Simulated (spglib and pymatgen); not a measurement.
A powder of La3Ta(Cl3O2)2 is hexagonal.

Simulated powder pattern, Co Kα, λ = 1.79026 Å (kinematic, ideal powder, no thermal factors, no anomalous dispersion; the 18 strongest lines at most, above 1 %, up to 2θ = 90°):

| 2θ (°) | I/Imax (%) |
|---|---|
| 9.12 | 100 |
| 18.29 | 40 |
| 24.28 | 58 |
| 27.59 | 21 |
| 30.38 | 23 |
| 31.78 | 69 |
| 33.30 | 24 |
| 35.69 | 94 |
| 37.07 | 22 |
| 42.57 | 29 |
| 42.72 | 70 |
| 48.65 | 46 |
| 50.56 | 15 |
| 52.95 | 23 |
| 64.33 | 22 |
| 69.06 | 16 |
| 70.30 | 32 |
| 73.64 | 15 |

Problem. Index the lines and give the lattice centring and cell parameters.

Solution. Centring P, a = b = 13.006 Å, c = 4.015 Å, α = β = 90.00°, γ = 120.00°. Lines: 9.12° (1 0 -1 0), 18.29° (2 0 -2 0), 24.28° (2 1 -3 0)+(1 2 -3 0), 27.59° (3 0 -3 0), 30.38° (1 1 -2 1), 31.78° (2 0 -2 1), 33.30° (1 3 -4 0)+(3 1 -4 0), 35.69° (2 1 -3 1)+(1 2 -3 1), 37.07° (4 0 -4 0), 42.57° (1 3 -4 1)+(3 1 -4 1), 42.72° (1 4 -5 0)+(4 1 -5 0), 48.65° (3 2 -5 1)+(2 3 -5 1), 50.56° (4 1 -5 1)+(1 4 -5 1), 52.95° (0002), 64.33° (3 4 -7 1)+(4 3 -7 1), 69.06° (6 1 -7 1)+(1 6 -7 1), 70.30° (1 4 -5 2)+(4 1 -5 2), 73.64° (5 3 -8 1)+(7 0 -7 1). The structure behind the pattern has space group P6₃/m (No. 176); the lines alone need not fix it.

Coordinates from mp-1211290 of the Materials Project (computed, not measured). (spglib and pymatgen; tolerance 0.01 Å.)
